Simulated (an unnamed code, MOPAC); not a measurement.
Bond stretch in AsH, triplet. Each curve is given relative to its own lowest point near equilibrium.

```csv
R / Å,A,B,C,D
1.17,50.4,49.7,48.6,27.3
1.21,37.3,36.6,35.6,20.9
1.31,15.4,14.7,14.0,9.3
1.36,8.8,8.2,7.6,5.3
1.44,2.5,2.2,1.8,1.3
1.46,1.6,1.3,1.0,0.7
1.53,0.0,0.0,0.0,0.0
1.59,0.2,0.5,0.8,1.0
1.62,0.7,1.2,1.6,2.0
1.66,1.8,2.4,3.1,3.9
1.74,4.8,5.9,7.0,9.1
1.92,13.9,16.2,19.3,25.0
2.08,22.7,26.2,32.7,38.6
2.31,34.1,39.1,45.3,52.2
2.53,42.1,48.4,51.2,60.8
2.74,47.1,54.3,54.1,66.3
3.07,51.0,59.3,56.1,71.0
3.38,52.5,61.2,56.9,72.7
3.79,53.1,62.1,57.2,73.4
4.12,53.3,62.4,57.3,73.5
4.59,53.4,62.5,57.4,73.5
5.33,53.5,62.5,57.4,73.5
6.16,53.5,62.5,57.4,71.7
```

Energies in kcal/mol.

Problem. Which curve belongs to which method? The methods are the unnamed code with CASSCF(6,5)/def2-TZVP; full CI/def2-TZVP, cores with 3d frozen (unnamed code); PM3, unrestricted, heats of formation in MOPAC; the unnamed code with MP2 on UHF/def2-TZVP, cores with 3d frozen.

Solution. A is CASSCF(6,5); B is FCI; C is UMP2; D is PM3.

The unrestricted determinant behind UMP2 is spin-contaminated at 2.08 to 6.16 Å (<S²> up to 3.0, against 2.00 for a pure triplet).
